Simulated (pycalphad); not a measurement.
An equivalent pycalphad script:

```python
from pycalphad import Database, equilibrium, calculate, variables as v
import numpy as np
db = Database('COST507.tdb')
comps = ['ZN', 'CR', 'VA']
phases = ['BCC_A2', 'CRZN13', 'CRZN17', 'HCP_ZN', 'LIQUID']
eq = equilibrium(db, comps, phases, {v.X('CR'): 0.0411, v.T: np.arange(1450, 349, -50), v.P: 101325, v.N: 1}, output=['HM', 'SM'])
```

Source of the numbers: pycalphad with the COST 507 light-alloy database (1999); pressure 1 atm. No gas phase is included, though pure Zn would boil below 1450 K. The database dates from 1999; later assessments differ in places, in temperatures and in the compounds included. Amounts are mole fractions of atoms. Diffusion is slow at the low end, where real alloys seldom reach equilibrium.

Results at three of the temperatures:

```
T = 1100.00 K, P = 101325 Pa, N = 1 mol of atoms
G = -66851 J/mol, H = 32152 J/mol, S = 90.00 J/(mol K)  (SER reference)
chemical potentials (J/mol): Zn -67896, Cr -42459
phase             fraction      x(Zn)      x(Cr)
LIQUID              0.9955     0.9632     0.0368
BCC_A2              0.0045   3.92e-05     1.0000
```

```
T = 1050.00 K, P = 101325 Pa, N = 1 mol of atoms
G = -62396 J/mol, H = 30205 J/mol, S = 88.19 J/(mol K)  (SER reference)
chemical potentials (J/mol): Zn -63375, Cr -39538
phase             fraction      x(Zn)      x(Cr)
LIQUID              0.9868     0.9717     0.0283
BCC_A2              0.0132   4.05e-05     1.0000
```

```
T = 800.00 K, P = 101325 Pa, N = 1 mol of atoms
G = -41519 J/mol, H = 21370 J/mol, S = 78.61 J/(mol K)  (SER reference)
chemical potentials (J/mol): Zn -42178, Cr -26139
phase             fraction      x(Zn)      x(Cr)
LIQUID              0.9639     0.9948     0.0052
BCC_A2              0.0361   4.87e-05     1.0000
```

Changes of the phase set, refined by bisection:

| T (K) | phases above | phases below |
|---|---|---|
| 1121.9 | liquid | bcc + liquid |
| 761.4 | bcc + liquid | CRZN13 + liquid |
| 736.6 | CRZN13 + liquid | CRZN17 + liquid |
| 692.5 | CRZN17 + liquid | CRZN17 + hcp (Zn) |

Database names, with the compositions (at.%) that they take in these runs: CRZN13: Zn 93 Cr 7; CRZN17: Zn 94 Cr 6. BCC_A2 is bcc.
